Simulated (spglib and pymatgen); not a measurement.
Space group Cmcm (No. 63); a = 4.0273 Å, b = 16.7328 Å, c = 3.9994 Å, α = 90.00°, β = 90.00°, γ = 90.00°

```csv
atom,site,symmetry,x,y,z
Ce,4c,m2m,0.0000,0.6106,0.2500
Fe,4c,m2m,0.0000,0.1753,0.7500
Si,4c,m2m,0.0000,0.0401,0.7500
Si,4c,m2m,0.0000,0.2502,0.2500
```

### Question
Generate every atomic position in the conventional cell.

### Answer
16 atoms, in fractional coordinates:

```
atom       x       y       z
----  ------  ------  ------
Ce    0.0000  0.3894  0.7500
Ce    0.0000  0.6106  0.2500
Ce    0.5000  0.1106  0.2500
Ce    0.5000  0.8894  0.7500
Fe    0.0000  0.1753  0.7500
Fe    0.0000  0.8247  0.2500
Fe    0.5000  0.3247  0.2500
Fe    0.5000  0.6753  0.7500
Si    0.0000  0.0401  0.7500
Si    0.0000  0.9599  0.2500
Si    0.5000  0.4599  0.2500
Si    0.5000  0.5401  0.7500
Si    0.0000  0.2502  0.2500
Si    0.0000  0.7498  0.7500
Si    0.5000  0.2498  0.7500
Si    0.5000  0.7502  0.2500
```

Structure: Materials Project mp-1025523, relaxed with DFT. Analysis: spglib and pymatgen, 0.01 Å.
